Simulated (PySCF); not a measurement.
Gas-phase reaction: 3 GeHCl + 4 HF = GeH3Cl + Cl2 + 2 GeH2F2

Energies from PySCF, thermal terms from the rigid-rotor harmonic-oscillator model, ideal gas at 1 bar. † marks an energy on the PBE0/def2-TZVP geometry and frequencies. CCSD(T) freezes the core. All species are closed-shell singlets. Ge: all electrons, no relativistic terms. GeHCl, GeH2F2: computed as isolated molecules; such fragments, hydroxides, amides, oligomers or adducts are transient or little studied in the gas. CCSD(T) isn't extrapolated to the basis-set limit.

r2SCAN/def2-TZVP† gives ΔH°(298 K) = -332 kJ.

**Question.** What do M06-2X/def2-TZVP†, CCSD(T)/def2-SVP†, PBE/def2-TZVP† give?

**Answer.** M06-2X/def2-TZVP†: -325 kJ; CCSD(T)/def2-SVP†: -303 kJ; PBE/def2-TZVP†: -259 kJ. For scale, ΔH°(298 K) is -332 kJ at this level, -280 kJ at ωB97M-V/def2-TZVP†, and runs from -351 to -210 kJ over the 20 levels computed.
